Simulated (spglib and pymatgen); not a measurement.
**HoTm₃ structure problem**

Space group P6₃/mmc (No. 194); a = b = 7.0783 Å, c = 5.6889 Å, α = β = 90.00°, γ = 120.00°

| atom | site | symmetry | x | y | z |
|---|---|---|---|---|---|
| Ho | 2d | -6m2 | 0.6667 | 0.3333 | 0.2500 |
| Tm | 6h | mm2 | 0.1661 | 0.3323 | 0.2500 |

Q: Which lines does a powder of this crystal give with Cu Kα radiation (λ = 1.54184 Å)?

A: Simulated powder pattern, Cu Kα, λ = 1.54184 Å (kinematic, ideal powder, no thermal factors, no anomalous dispersion; the 30 strongest lines at most, above 1 %, up to 2θ = 90°):

```json
[
 {"2θ (°)": "29.14", "d (Å)": "3.065", "I/Imax (%)": "23", "hkl": "(2 0 -2 0)"},
 {"2θ (°)": "31.45", "d (Å)": "2.844", "I/Imax (%)": "26", "hkl": "(0002)"},
 {"2θ (°)": "33.20", "d (Å)": "2.698", "I/Imax (%)": "100", "hkl": "(2 0 -2 1)"},
 {"2θ (°)": "43.40", "d (Å)": "2.085", "I/Imax (%)": "16", "hkl": "(2 0 -2 2)"},
 {"2θ (°)": "51.65", "d (Å)": "1.770", "I/Imax (%)": "20", "hkl": "(2 2 -4 0)"},
 {"2θ (°)": "57.12", "d (Å)": "1.613", "I/Imax (%)": "22", "hkl": "(2 0 -2 3)"},
 {"2θ (°)": "60.40", "d (Å)": "1.532", "I/Imax (%)": "3.1", "hkl": "(4 0 -4 0)"},
 {"2θ (°)": "61.74", "d (Å)": "1.503", "I/Imax (%)": "23", "hkl": "(2 2 -4 2)"},
 {"2θ (°)": "62.80", "d (Å)": "1.480", "I/Imax (%)": "16", "hkl": "(4 0 -4 1)"},
 {"2θ (°)": "65.65", "d (Å)": "1.422", "I/Imax (%)": "3.2", "hkl": "(0004)"},
 {"2θ (°)": "69.70", "d (Å)": "1.349", "I/Imax (%)": "4.0", "hkl": "(4 0 -4 2)"},
 {"2θ (°)": "73.39", "d (Å)": "1.290", "I/Imax (%)": "3.4", "hkl": "(2 0 -2 4)"},
 {"2θ (°)": "80.60", "d (Å)": "1.192", "I/Imax (%)": "8.1", "hkl": "(4 0 -4 3)"},
 {"2θ (°)": "83.44", "d (Å)": "1.158", "I/Imax (%)": "2.5", "hkl": "(4 2 -6 0)"},
 {"2θ (°)": "85.55", "d (Å)": "1.135", "I/Imax (%)": "14", "hkl": "(4 2 -6 1)"},
 {"2θ (°)": "88.12", "d (Å)": "1.109", "I/Imax (%)": "8.9", "hkl": "(2 2 -4 4)"}
]
```

Coordinates from mp-1184899 of the Materials Project (computed, not measured). Worked out with spglib and pymatgen to 0.01 Å.
